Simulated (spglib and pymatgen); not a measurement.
**EuLu$_{2}$O$_{4}$: a form to analyse**

Given:

```yaml
crystal:
  lattice:
    - [9.81507, 0.00000, 0.00000]
    - [0.00000, 3.29730, 0.00000]
    - [0.00000, 0.00000, 11.60943]
  atoms:
    - { symbol: Eu, position: [0.25268, 0.75000, 0.15125] }
    - { symbol: Eu, position: [0.74732, 0.25000, 0.84875] }
    - { symbol: Eu, position: [0.24732, 0.25000, 0.65125] }
    - { symbol: Eu, position: [0.75268, 0.75000, 0.34875] }
    - { symbol: Lu, position: [0.92147, 0.75000, 0.60907] }
    - { symbol: Lu, position: [0.07853, 0.25000, 0.39093] }
    - { symbol: Lu, position: [0.57853, 0.25000, 0.10907] }
    - { symbol: Lu, position: [0.42147, 0.75000, 0.89093] }
    - { symbol: Lu, position: [0.92551, 0.75000, 0.11202] }
    - { symbol: Lu, position: [0.07449, 0.25000, 0.88798] }
    - { symbol: Lu, position: [0.57449, 0.25000, 0.61202] }
    - { symbol: Lu, position: [0.42551, 0.75000, 0.38798] }
    - { symbol: O, position: [0.92309, 0.75000, 0.92353] }
    - { symbol: O, position: [0.07691, 0.25000, 0.07647] }
    - { symbol: O, position: [0.57691, 0.25000, 0.42353] }
    - { symbol: O, position: [0.42309, 0.75000, 0.57647] }
    - { symbol: O, position: [0.01772, 0.75000, 0.28326] }
    - { symbol: O, position: [0.98228, 0.25000, 0.71674] }
    - { symbol: O, position: [0.48228, 0.25000, 0.78326] }
    - { symbol: O, position: [0.51772, 0.75000, 0.21674] }
    - { symbol: O, position: [0.62400, 0.75000, 0.97916] }
    - { symbol: O, position: [0.37600, 0.25000, 0.02084] }
    - { symbol: O, position: [0.87600, 0.25000, 0.47916] }
    - { symbol: O, position: [0.12400, 0.75000, 0.52084] }
    - { symbol: O, position: [0.70992, 0.75000, 0.67109] }
    - { symbol: O, position: [0.29008, 0.25000, 0.32891] }
    - { symbol: O, position: [0.79008, 0.25000, 0.17109] }
    - { symbol: O, position: [0.20992, 0.75000, 0.82891] }
```

Reduce this cell to its standard setting and name the space group.

Orthorhombic, point group mmm, Pearson symbol oP28; the primitive cell holds 28 atoms. Sites, in one of the equivalent choices of origin:

Space group Pnma (No. 62); a = 9.815 Å, b = 3.297 Å, c = 11.609 Å, α = 90.00°, β = 90.00°, γ = 90.00°

| atom | site | symmetry | x | y | z |
|---|---|---|---|---|---|
| Eu | 4c | .m. | 0.2473 | 0.2500 | 0.6512 |
| Lu | 4c | .m. | 0.0785 | 0.2500 | 0.3909 |
| Lu | 4c | .m. | 0.0745 | 0.2500 | 0.8880 |
| O | 4c | .m. | 0.0769 | 0.2500 | 0.0765 |
| O | 4c | .m. | 0.0177 | 0.7500 | 0.2833 |
| O | 4c | .m. | 0.3760 | 0.2500 | 0.0208 |
| O | 4c | .m. | 0.2901 | 0.2500 | 0.3289 |

Coordinates from mp-984697 of the Materials Project (computed, not measured). (spglib and pymatgen; tolerance 0.01 Å.)
